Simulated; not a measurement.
# armchair graphene nanoribbon (N = 4, H edges): bands by functional and under strain, part 2 of 3

Wanted: the relaxed geometry and the bands of the armchair graphene nanoribbon (N = 4, H edges).

DFT PBE, plane waves, PAW; relaxation of a wire's period (the session's first sound run).

So far. Step 2 (The relaxed wire): The cell's length comes to 4.324 Å with spin left out.

## Step 3: Bands of the perfect wire

This step: DFT PBE, plane waves, PAW; channels and complex bands of a perfect wire.

At the relaxed period the Bloch states of the perfect wire are found at each energy: those that move forward count the open channels, and those that decay describe how a disturbance dies away inside the wire itself. An energy step of 0.035 eV is under the 0.039 eV that the program asks for its thermal average at 300 K.

The input, input.yaml:

```yaml
crystal:
  lattice:
    - [12.543, 0.0, 0.0]
    - [0.0, 7.0, 0.0]
    - [0.0, 0.0, 4.3239214408]
  atoms:
    - { symbol: C, position: [0.354757898, 0.5, 0.008257472] }
    - { symbol: C, position: [0.548978842, 0.5, 0.999325095] }
    - { symbol: C, position: [0.354757898, 0.5, 0.325075861] }
    - { symbol: C, position: [0.548978842, 0.5, 0.334008238] }
    - { symbol: H, position: [0.721727157, 0.5, 0.389700584] }
    - { symbol: H, position: [0.27823797, 0.5, 0.44363275] }
    - { symbol: C, position: [0.450986285, 0.5, 0.499325095] }
    - { symbol: C, position: [0.645207229, 0.5, 0.508257472] }
    - { symbol: C, position: [0.450986285, 0.5, 0.834008238] }
    - { symbol: C, position: [0.645207229, 0.5, 0.825075861] }
    - { symbol: H, position: [0.27823797, 0.5, 0.889700584] }
    - { symbol: H, position: [0.721727157, 0.5, 0.94363275] }
kpoints:
  mp_grid: { grid: [1, 1, 19] }
  band_path: { path: ["Γ", Z], npoints: 50 }
scf:
  occupations: { method: fermi_dirac, width: 0.05 }
hamiltonian:
  xc: pbe
output:
  transmission:
    e_range: [-2, 2]
    de: 0.035
    kmesh: [1, 1]
    reduced_basis: true
    leads: [[0, 0]]
  dos: { e_range: [-5, 4] }
  write_potential: true
  write_density: true
  volumetric_format: npy
  elf: true
```

On the command line:

```sh
$ dft run input.yaml --threads 8 --pin off --max-ram 16384MiB --backend cpu --events-out ev --progress --plain --runs-dir out
```

Numbers of over 12 decimals in the logs are rounded to 6 here.

The log of the run:

```text
[...]
Crystal: 12 atoms, lattice volume = 379.645 Å³
Basis set: ecut = 420 eV, 7441 PW (Γ)
Bands: 30, of which v1, the nominal top of the filled ones, is band 18 counted from 1 (17 counted from 0)
Symmetry: 8 space group operations
[...]
k-points: 10 of 19
[...]
SCF iter   1: F=—  HF=-2070.816198 eV  |F-HF|=—  |Δ(HF+E_count)|=         —  Δρ=2.32e-3  dr2=5.02e-2  ethr=1.77e-3  ⟨swp⟩=6.5  Hψ=1644  notcnv=0  defer=11
[...]
SCF iter   6: F=-2070.805904 eV  HF=-2070.805904 eV  |F-HF|=7.83e-8  |Δ(HF+E_count)|=   1.20e-6  Δρ=4.64e-6  dr2=3.94e-8  ethr=2.78e-10  ⟨swp⟩=13.5  Hψ=1797  notcnv=0
SCF 1 converged in 6 iterations: F = -2070.805904 eV  dr2 = 3.94e-8
[...]
NSCF: frozen V_eff on 51 k-points
transmission: 6 of 36 steps passed
transmission: 12 of 36 steps passed
[...]
transmission: 36 of 36 steps passed
WARN: The output density's exchange-correlation potential varies sharply where the density is thin. Do not read a vacuum level from v_tot or v_xc, or from such a field of the output density. On a cell that repeats whose density bears no net charge and no dipole along the vacuum's axis use v_es (v_loc + v_h of the components); under efield.dipole_correction with no amplitude use v_es + v_field, which holds any externa [...]
Second SCF, for the conductance: iteration 1, dr2 4.120e-8 eV
Second SCF, for the conductance: iteration 2, dr2 9.285e-9 eV
Second SCF, for the conductance: iteration 3, dr2 1.742e-9 eV
transmission: 6 of 36 steps passed
transmission: 12 of 36 steps passed
[...]
transmission: 36 of 36 steps passed
SCF converged after 6 iterations
Free energy (F): -2070.805904 eV
[...]
Internal energy: -2070.805904 eV  (E = F + TS)
E sigma→0 (E₀):  -2070.805904 eV
Fermi energy:    -1.617590 eV
[...]
--- Band table (eV; the first three rows and the last of 10) ---
  k-point 0: bands = [... 14 lower, -5.7438, -5.0843, -3.0205, -2.8591, -0.3989, -0.2860, 1.1240, 1.7326, ... 8 higher]
  k-point 1: bands = [... 14 lower, -5.7533, -5.1204, -3.1436, -2.8877, -0.2750, -0.2639, 1.1448, 1.7547, ... 8 higher]
  k-point 2: bands = [... 14 lower, -5.7924, -5.2257, -3.4543, -2.9721, -0.2404, 0.0825, 1.2074, 1.8202, ... 8 higher]
  k-point 9: bands = [... 14 lower, -6.7427, -6.4087, -4.7468, -4.5061, 0.9065, 1.1936, 2.8378, 3.1883, ... 8 higher]
--- Transmission ---
  basis      : 763 plane waves across, 6 finite elements along
  points     : 1, standing for a mesh of 1 x 1
  filling    : by a second SCF (3 iterations) under fermi_dirac of width 0.025852 eV on a mesh of 1 x 1 x 38, whose Fermi level is -1.619373 eV
  energies   : 115 from -2.000000 to 1.990000 eV about the Fermi level, 0.035000 eV apart; the leads are filled to 0.000000 eV, and channels, transmission and decay are at -0.005000 eV
  crystal 0  : C8H4, at the sites [0, 0], period 4.3239 Å: whole cells are its period
    offset         : up to 0.0000 Å between an atom of the period and one for which it stands
    filled         : 0.8 meV over the level at which it is neutral
    channels       : 0.000000e0 a spin
    conductance    : 4.1826e-7 S/m² at 300 K; may be off by some 0.4 % by where its bands' edges are placed, 1.1 % from the distance to neutral
    slowest decay  : 0.1663 /Å at (0.0000, 0.0000)
```

Elapsed: 100 s, on 8 threads of Arm Neoverse V1, shared host; peak memory 1.6 GiB; 9.7 min of CPU time.

The column dr2 measures how far the density is from self-consistency, as an energy; F and HF (Harris–Foulkes) agree once it is small.

This step gave:

```yaml
channels_at_the_energy_nearest_the_fermi_level_one_spin: 0
conductance_of_the_lead_as_this_run_defines_it: 4.74e-21 G₀
slowest_decay_in_the_lead_at_the_energy_nearest_the_fermi_level: 0.1663 Å⁻¹
band_gap: 2.460 eV
```

Open channels of the lead, one spin against energy, zero at the Fermi level:

energy (eV), open channels of the lead, one spin and a bar:
```
   -2.000       2.00 ##############################
   -1.895       2.00 ##############################
   -1.790       2.00 ##############################
   -1.685       2.00 ##############################
   -1.615       2.00 ##############################
   -1.510       2.00 ##############################
   -1.405       2.00 ##############################
   -1.300       1.00 ###############
   -1.195       0.00 
   -1.090       0.00 
   -0.985       0.00 
   -0.915       0.00 
   -0.810       0.00 
   -0.705       0.00 
   -0.600       0.00 
   -0.495       0.00 
   -0.390       0.00 
   -0.285       0.00 
   -0.215       0.00 
   -0.110       0.00 
   -0.005       0.00 
    0.100       0.00 
    0.205       0.00 
    0.310       0.00 
    0.415       0.00 
    0.485       0.00 
    0.590       0.00 
    0.695       0.00 
    0.800       0.00 
    0.905       0.00 
    1.010       0.00 
    1.115       0.00 
    1.185       0.00 
    1.290       1.00 ###############
    1.395       2.00 ##############################
    1.500       2.00 ##############################
    1.605       2.00 ##############################
    1.710       2.00 ##############################
    1.815       2.00 ##############################
    1.885       2.00 ##############################
```

The slowest values at each energy, most degenerate partners merged, listed up to 1.5 1/Å. Table of Im kz of the slowest decaying states by energy, zero at the Fermi level:

```
energy (eV)  decay 1 (Å⁻¹)  decay 2 (Å⁻¹)  decay 3 (Å⁻¹)  decay 4 (Å⁻¹)
     -2.000          0.416          0.455          0.539          0.964
     -1.790          0.436          0.466          0.546          0.929
     -1.615          0.450          0.474          0.550          0.900
     -1.405          0.465          0.483          0.555          0.862
     -1.195         0.0922         0.0960          0.477          0.491
     -0.985          0.124          0.225          0.488          0.498
     -0.810          0.142          0.291          0.496          0.503
     -0.600          0.155          0.355          0.504          0.508
     -0.390          0.163          0.418          0.511          0.512
     -0.215          0.167          0.515          0.515          0.515
     -0.005          0.166          0.505          0.518          0.520
      0.205          0.162          0.490          0.520          0.523
      0.415          0.153          0.471          0.521          0.525
      0.590          0.141          0.450          0.522          0.525
      0.800          0.121          0.419          0.522          0.525
      1.010         0.0893          0.377          0.521          0.523
      1.185         0.0375          0.325          0.520          0.520
      1.395          0.415          0.516          0.518          0.563
      1.605          0.449          0.509          0.517          0.560
      1.815          0.469          0.499          0.515          0.524
```

Electronic bands along the path, in eV, zero at the Fermi level:

```
  point  band 15  band 16  band 17  band 18  band 19  band 20  band 21  band 22
      Γ    -4.13    -3.47    -1.40    -1.24     1.22     1.33     2.74     3.35
halfway    -4.17    -4.01    -3.00    -1.83     1.63     3.08     3.22     3.83
      Z    -4.96    -4.96    -3.01    -3.01     2.66     2.66     4.64     4.64
```

ELF in the ca plane at fractional y = 0.500, with atoms of C and H within 0.2 Å of it. It is the smooth field of the valence electrons, not physical close to the nuclei.

Ten even steps from '_' (0.00 × 1e-1) to '@' (9.97 × 1e-1), each cell a mean:
```
____________________________
____________________________
____________________________
..________::::__________..::
++..____==####--______::**%%
@@++__--%%@@@@%%::__..**@@@@
@@**__==@@@@@@%%==::--##@@@@
%%==__::##%%%%++++##**++##@@
++::__..==**==..++%%##..--**
**++++++**%%%%**++++++**%%%%
..++@@##::::++++::__..==**--
++++****++##%%**==----**%%%%
++::..::==##++--++%%##--==##
**--..::++##++--++%%##--==##
++++##**==##%%**==----**%%##
..++%%**::--**++::__..==**==
##++++++##@@@@@@++__--%%@@@@
%%==..::##@@@@@@**__==@@@@@@
**..____++@@@@%%--__::##@@@@
::______..==**--______::++++
____________________________
____________________________
____________________________
____________________________
```
Columns run along c (4.3 Å), rows up along a (12.5 Å). Atoms in or near the plane, at fractional coordinates: C at (0.01, 0.35), C at (0.00, 0.55), C at (0.33, 0.35), C at (0.33, 0.55), H at (0.39, 0.72), H at (0.44, 0.28), C at (0.50, 0.45), C at (0.51, 0.65), C at (0.83, 0.45), C at (0.83, 0.65), H at (0.89, 0.28), H at (0.94, 0.72).

Valence density in the ca plane at fractional y = 0.500, with atoms of C and H within 0.2 Å of it. It is the smooth field of the valence electrons, not physical close to the nuclei.

Ten even steps from '_' (0.0 e/Å³) to '@' (2.0 e/Å³), each cell a mean:
```
____________________________
____________________________
____________________________
____________________________
____________________________
..________....__________....
--..____::####--......--**%%
--..____::**@@%%**++**##@@##
--..__..::**@@@@@@@@@@@@@@##
**==--==++%%@@**==--==**%%@@
@@@@%%@@@@@@##--......::**@@
##**++++##@@@@++--::::==%%@@
==::....--##@@%%%%####%%@@%%
==::....--##@@%%%%####%%@@%%
%%##****##@@%%++::::::==##@@
@@@@@@@@@@@@##::..____::++@@
**==----++%%%%--..____::##@@
::..____..==++::..____::++==
____________________________
____________________________
____________________________
____________________________
____________________________
____________________________
```
Columns run along c (4.3 Å), rows up along a (12.5 Å). Atoms in or near the plane, at fractional coordinates: C at (0.01, 0.35), C at (0.00, 0.55), C at (0.33, 0.35), C at (0.33, 0.55), H at (0.39, 0.72), H at (0.44, 0.28), C at (0.50, 0.45), C at (0.51, 0.65), C at (0.83, 0.45), C at (0.83, 0.65), H at (0.89, 0.28), H at (0.94, 0.72).

Electrostatic potential energy in the ca plane at fractional y = 0.500, with atoms of C and H within 0.2 Å of it. With pseudopotentials it is smooth inside the atoms' cores, unlike the true potential.

Ten even steps from '_' (-70 eV) to '@' (2 eV), each cell a mean:
```
@@@@@@@@@@@@@@@@@@@@@@@@@@@@
@@@@@@@@@@@@@@@@@@@@@@@@@@@@
@@@@@@@@@@@@@@@@@@@@@@@@@@@@
@@@@@@@@@@@@@@@@@@@@@@@@@@@@
@@@@@@@@@@@@@@@@@@@@@@@@@@@@
@@@@@@@@@@%%%%@@@@@@@@@@@@%%
**@@@@@@##--++%%@@@@@@%%**--
%%@@@@@@@@##==--++##**----**
%%@@@@@@@@**..__::**--____==
++##%%##**++++++##%%##**++++
__::**==____--%%@@@@@@%%++..
--++%%**====++##%%@@%%##**==
%%@@@@@@%%**::..--##++....==
%%@@@@@@%%**::..--##++....==
--==##++----**##%%@@%%%%**==
__::**--____==%%@@@@@@@@**..
**##%%%%**++++%%@@@@@@%%**++
@@@@@@@@@@##==##@@@@@@%%++**
@@@@@@@@@@@@@@@@@@@@@@@@@@@@
@@@@@@@@@@@@@@@@@@@@@@@@@@@@
@@@@@@@@@@@@@@@@@@@@@@@@@@@@
@@@@@@@@@@@@@@@@@@@@@@@@@@@@
@@@@@@@@@@@@@@@@@@@@@@@@@@@@
@@@@@@@@@@@@@@@@@@@@@@@@@@@@
```
Columns run along c (4.3 Å; values clipped at the 3rd and 97th percentile), rows up along a (12.5 Å). Atoms in or near the plane, at fractional coordinates: C at (0.01, 0.35), C at (0.00, 0.55), C at (0.33, 0.35), C at (0.33, 0.55), H at (0.39, 0.72), H at (0.44, 0.28), C at (0.50, 0.45), C at (0.51, 0.65), C at (0.83, 0.45), C at (0.83, 0.65), H at (0.89, 0.28), H at (0.94, 0.72).

By hand: a barrier of this wire, of length L, would pass T ∝ exp(−2κL) at this energy; with κ = 0.166 Å⁻¹ one decade takes ln 10 / (2κ) = 6.92 Å.

At the computed energy nearest the Fermi level there are 0 channels a spin, and the thermal average gives 4.7e-21 G₀; the gap is 2.46 eV.

## Step 4: Another level of theory, level LDA, cutoff 420 eV

This step: DFT LDA, plane waves, PAW; bands of a perfect wire at the PBE geometry.

The atoms stay at the PBE geometry and the functional changes. At fixed atoms LDA and the gradient-corrected functionals usually give like bands; this run checks that. Against the first PBE run of this kind, the mesh along the wire has 14 points against 19.

input.yaml, as its differences from that of step 3:

```diff
@@ -19,3 +19,3 @@
 kpoints:
-  mp_grid: { grid: [1, 1, 19] }
+  mp_grid: { grid: [1, 1, 14] }
   band_path: { path: ["Γ", Z], npoints: 50 }
@@ -24,14 +24,2 @@
 hamiltonian:
-  xc: pbe
-output:
-  transmission:
-    e_range: [-2, 2]
-    de: 0.035
-    kmesh: [1, 1]
-    reduced_basis: true
-    leads: [[0, 0]]
-  dos: { e_range: [-5, 4] }
-  write_potential: true
-  write_density: true
-  volumetric_format: npy
-  elf: true
+  xc: lda
```

The log of the run:

```text
[...]
Crystal: 12 atoms, lattice volume = 379.645 Å³
Basis set: ecut = 420 eV, 7441 PW (Γ)
Bands: 30, of which v1, the nominal top of the filled ones, is band 18 counted from 1 (17 counted from 0)
Symmetry: 8 space group operations
[...]
k-points: 8 of 14
[...]
SCF iter   1: F=—  HF=-2005.276059 eV  |F-HF|=—  |Δ(HF+E_count)|=         —  Δρ=4.36e-3  dr2=8.45e-2  ethr=1.77e-3  ⟨swp⟩=6.9  Hψ=1324  notcnv=0  defer=13
[...]
SCF iter   7: F=-2005.257580 eV  HF=-2005.257580 eV  |F-HF|=7.94e-10  |Δ(HF+E_count)|=   4.55e-8  Δρ=6.88e-7  dr2=1.61e-9  ethr=1.39e-10  ⟨swp⟩=3.2  Hψ=772  notcnv=0
SCF 1 converged in 7 iterations: F = -2005.257580 eV  dr2 = 1.61e-9
[...]
SCF converged after 7 iterations
Free energy (F): -2005.257580 eV
[...]
Internal energy: -2005.257580 eV  (E = F + TS)
E sigma→0 (E₀):  -2005.257580 eV
Fermi energy:    -1.868443 eV
[...]
--- Band table (eV; the first three rows and the last of 8) ---
  k-point 0: bands = [... 14 lower, -5.9427, -5.2121, -3.2517, -3.0990, -0.6560, -0.5309, 1.1164, 1.6666, ... 8 higher]
  k-point 1: bands = [... 14 lower, -5.9574, -5.2793, -3.4720, -3.1503, -0.5137, -0.4142, 1.1545, 1.7075, ... 8 higher]
  k-point 2: bands = [... 14 lower, -6.0378, -5.4709, -3.9748, -3.3003, -0.4550, 0.1518, 1.2695, 1.8275, ... 8 higher]
  k-point 7: bands = [... 14 lower, -6.8269, -6.8269, -4.8648, -4.8648, 0.7615, 0.7615, 2.9949, 2.9949, ... 8 higher]
```

It took 3.1 s on 8 threads; peak memory 0.83 GiB.

Numbers from this step:

| Item | Value |
| --- | --- |
| band gap | 2.443 eV |

Electronic bands along the path, in eV, zero at the Fermi level:

```
  point  band 15  band 16  band 17  band 18  band 19  band 20  band 21  band 22
      Γ    -4.07    -3.34    -1.38    -1.23     1.21     1.34     2.98     3.54
halfway    -4.06    -4.00    -3.00    -1.81     1.61     3.07     3.46     4.01
      Z    -4.96    -4.96    -3.00    -3.00     2.63     2.63     4.86     4.86
```

The gap is 2.44 eV, against 2.46 eV under PBE at the relaxed period.

## Step 5: Levels at the same atoms, level PBEsol, cutoff 420 eV

This step: DFT PBEsol, plane waves, PAW; bands of a perfect wire at the PBE geometry.

The atoms stay at the PBE geometry and the functional changes. At fixed atoms LDA and the gradient-corrected functionals usually give like bands; this run checks that. Against the first PBE run of this kind, the mesh along the wire has 14 points against 19.

input.yaml, as its differences from that of step 4:

```diff
@@ -24,2 +24,2 @@
 hamiltonian:
-  xc: lda
+  xc: pbesol
```

The log of the run:

```text
[...]
Crystal: 12 atoms, lattice volume = 379.645 Å³
Basis set: ecut = 420 eV, 7441 PW (Γ)
Bands: 30, of which v1, the nominal top of the filled ones, is band 18 counted from 1 (17 counted from 0)
Symmetry: 8 space group operations
[...]
k-points: 8 of 14
[...]
--- Band table (eV; the first three rows and the last of 8) ---
  k-point 0: bands = [... 14 lower, -5.7377, -5.0439, -3.0579, -2.8974, -0.4438, -0.3227, 1.1926, 1.8147, ... 8 higher]
  k-point 1: bands = [... 14 lower, -5.7547, -5.1110, -3.2779, -2.9497, -0.3032, -0.2015, 1.2309, 1.8555, ... 8 higher]
  k-point 2: bands = [... 14 lower, -5.8400, -5.3020, -3.7806, -3.1023, -0.2388, 0.3665, 1.3466, 1.9753, ... 8 higher]
  k-point 7: bands = [... 14 lower, -6.6349, -6.6349, -4.6720, -4.6720, 1.0017, 1.0017, 3.0925, 3.0925, ... 8 higher]
[key lines of the parts left out:]
SCF converged after 6 iterations
Free energy (F): -2035.606977 eV
Fermi energy:    -1.662012 eV
```

Run time: 3.1 s. Hardware: 8 threads; peak memory 0.84 GiB; 22 s of CPU time.

Electronic bands along the path, in eV, zero at the Fermi level:

```
  point  band 15  band 16  band 17  band 18  band 19  band 20  band 21  band 22
      Γ    -4.08    -3.38    -1.40    -1.24     1.22     1.34     2.85     3.48
halfway    -4.10    -4.01    -3.01    -1.82     1.63     3.09     3.33     3.95
      Z    -4.97    -4.97    -3.01    -3.01     2.66     2.66     4.75     4.75
```

The gap is 2.45 eV, against 2.46 eV under PBE at the relaxed period.

## Step 6: Another level of theory, level r2SCAN, cutoff 500 eV

This step: DFT r2SCAN, plane waves, PAW; bands of a perfect wire at the PBE geometry.

The atoms stay at the PBE geometry and the functional changes. r2SCAN also reads the kinetic-energy density; it often gives larger moments and wider gaps than PBE, at a higher cost. Against the first PBE run of this kind, the cutoff is 500 eV against 420 and the mesh along the wire has 14 points against 19.

input.yaml, as its differences from that of step 5:

```diff
@@ -24,2 +24,2 @@
 hamiltonian:
-  xc: pbesol
+  xc: r2scan
```

The log of the run:

```text
[...]
Crystal: 12 atoms, lattice volume = 379.645 Å³
Basis set: ecut = 500 eV, 9603 PW (Γ), exchange–correlation on 384×216×128 points (64 copies of the dense FFT grid, shifted against one another)
Bands: 30, of which v1, the nominal top of the filled ones, is band 18 counted from 1 (17 counted from 0)
Symmetry: 8 space group operations
[...]
k-points: 8 of 14
[...]
--- Band table (eV; the first three rows and the last of 8) ---
  k-point 0: bands = [... 14 lower, -6.0228, -5.3564, -3.1210, -2.9511, -0.3178, -0.2051, 1.6229, 2.3280, ... 8 higher]
  k-point 1: bands = [... 14 lower, -6.0453, -5.4254, -3.3518, -3.0079, -0.1812, -0.0616, 1.6619, 2.3698, ... 8 higher]
  k-point 2: bands = [... 14 lower, -6.1191, -5.6213, -3.8803, -3.1728, -0.1049, 0.5415, 1.7798, 2.4928, ... 8 higher]
  k-point 7: bands = [... 14 lower, -6.8908, -6.8908, -4.8352, -4.8352, 1.2374, 1.2374, 3.5634, 3.5634, ... 8 higher]
[key lines of the parts left out:]
SCF converged after 7 iterations
Free energy (F): -2076.652365 eV
Fermi energy:    -1.627307 eV
```

Run time: 6.5 s. Hardware: 8 threads; peak memory 1.5 GiB; 49 s of CPU time.

The electronic bands at the labelled points (eV, zero at the Fermi level):

```
  point  band 15  band 16  band 17  band 18  band 19  band 20  band 21  band 22
      Γ    -4.40    -3.73    -1.49    -1.32     1.31     1.42     3.25     3.96
halfway    -4.46    -4.27    -3.19    -1.96     1.75     3.30     3.74     4.44
      Z    -5.26    -5.26    -3.21    -3.21     2.86     2.86     5.19     5.19
```

The gap is 2.63 eV, against 2.46 eV under PBE at the relaxed period.

## Step 7: Comparing the runs

Times are for 8 threads of Arm Neoverse V1, shared host. The series side by side:

```
no.   level  band gap (eV)   time  memory (GiB)
  1     LDA          2.443  3.1 s          0.83
  2  PBEsol          2.454  3.1 s          0.84
  3  r2SCAN          2.633  6.5 s           1.5
```

[end of part 2 of 3]

[Logs are printed without paths, hosts, clocks, repeated set-up lines and the standing remarks that a program may print on its own settings, such as how far it seeks lower states.]

[Hosts, paths, dates, database ids (printed as entryN), source tags and the programs' standing remarks are cut or masked in the printed files.]
